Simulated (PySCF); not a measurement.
Gas-phase reaction: SrCl₂ = Sr + Cl₂

Method: PySCF energies plus ideal-gas RRHO corrections (1 bar). 'Table' is the NASA 1993 thermochemical table (part measured, part estimated). † marks an energy on the PBE0/def2-TZVP geometry and frequencies; other levels use their own. All species are closed-shell singlets. Sr: scalar-relativistic def2 core potential, no spin-orbit coupling. The harmonic model lacks anharmonicity and excited electronic states, which grow with temperature; levels with a mode under 35 cm⁻¹ are left out. Soft modes under 120 cm⁻¹ make the harmonic entropy rough for SrCl₂. The table's entry may be an old estimate for SrCl₂ (not checked at source).

| level | ΔH°(298 K), kJ | minus table | ΔG°(1200 K), kJ |
|---|---|---|---|
| table | 637.2 | - | 551.9 |
| BLYP/def2-TZVP† | 591.9 | -45.3 | 503.7 |
| PBE/def2-TZVP† | 603.9 | -33.3 | 515.7 |
| PBE0/def2-QZVP† | 634.7 | -2.5 | 546.5 |
| PBE0/def2-TZVP | 625.9 | -11.3 | 537.7 |
| r2SCAN/def2-TZVP† | 666.1 | 28.9 | 577.9 |
| LDA/def2-TZVP† | 604.4 | -32.8 | 516.2 |
| ωB97M-V/def2-TZVP† | 624.3 | -12.9 | 536.1 |
| ωB97X-V/def2-TZVP† | 651.1 | 13.9 | 562.9 |
